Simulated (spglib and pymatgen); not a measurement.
Film: CeBRh3, Pm-3m (No. 221), a = b = c = 4.2115 Å, α = β = γ = 90.00°.

Substrate: Si, Fd-3m, origin choice 1 (No. 227), a = b = c = 5.4437 Å, α = β = γ = 90.00°; face (111).

**Question.** How well do low-index faces of CeBRh3 match Si (111)? Give a small common cell within about 3 % in length and 1 % in angle.

**Answer.** Several could match; the one computed here: lattice matching after Zur and McGill, cells up to 250 Å², about 3 % in length and 1 % in angle, strain as put on the film; geometry alone, chemistry at the interface ignored.

| film face | film meshes | substrate meshes | area (Å²) | side 1 (Å) | side 2 (Å) | angle (°) | strain 1 (%) | strain 2 (%) |
|---|---|---|---|---|---|---|---|---|
| (001) | none | – | – | – | – | – | – | – |
| (110) | none | – | – | – | – | – | – | – |
| (111) | 3 | 7 | 89.8 | 10.18 | 10.18 | 60.0 | -1.3 | -1.3 |
| (211) | none | – | – | – | – | – | – | – |

Si: Structure: Materials Project mp-149, relaxed with DFT.

Coordinates from mp-510376 of the Materials Project (computed, not measured). (spglib and pymatgen; tolerance 0.01 Å.)
